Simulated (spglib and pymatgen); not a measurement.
**PrNiAs structure problem**

This cell was written in a non-standard basis with a shifted origin.

```yaml
crystal:
  lattice:
    - [4.97548, -7.39376, -13.70351]
    - [-8.49733, 8.45308, 11.85324]
    - [4.70840, -3.81951, -15.72898]
  atoms:
    - { symbol: As, position: [0.89844, 0.90952, 0.49289] }
    - { symbol: As, position: [0.64664, 0.90952, 0.49289] }
    - { symbol: As, position: [0.39844, 0.57619, 0.15956] }
    - { symbol: As, position: [0.14664, 0.57619, 0.15956] }
    - { symbol: Ni, position: [0.14846, 0.90952, 0.49289] }
    - { symbol: Ni, position: [0.89662, 0.57619, 0.15956] }
    - { symbol: Ni, position: [0.39662, 0.90952, 0.49289] }
    - { symbol: Ni, position: [0.64846, 0.57619, 0.15956] }
    - { symbol: Pr, position: [0.52254, 0.24286, 0.82623] }
    - { symbol: Pr, position: [0.77254, 0.24286, 0.82623] }
    - { symbol: Pr, position: [0.27254, 0.24286, 0.82623] }
    - { symbol: Pr, position: [0.02254, 0.24286, 0.82623] }
```

Problem. What is the symmetry of this crystal? Give space group, standard cell and sites.

Solution. Hexagonal, point group 6/mmm, Pearson symbol hP12; the primitive cell holds 12 atoms. Sites, in one of the equivalent choices of origin:

Space group P6₃/mmc (No. 194); a = 4.1169 Å, b = 4.1169 Å, c = 16.3465 Å, α = 90.00°, β = 90.00°, γ = 120.00°

```
atom  site  symmetry       x       y       z
----  ----  --------  ------  ------  ------
Pr      2b      -6m2  0.0000  0.0000  0.2500
Pr      2a      -3m.  0.0000  0.0000  0.0000
Ni      4f       3m.  0.3333  0.6667  0.1259
As      4f       3m.  0.6667  0.3333  0.1241
```

Structure: Materials Project mp-1209365, relaxed with DFT. (spglib and pymatgen; tolerance 0.01 Å.)
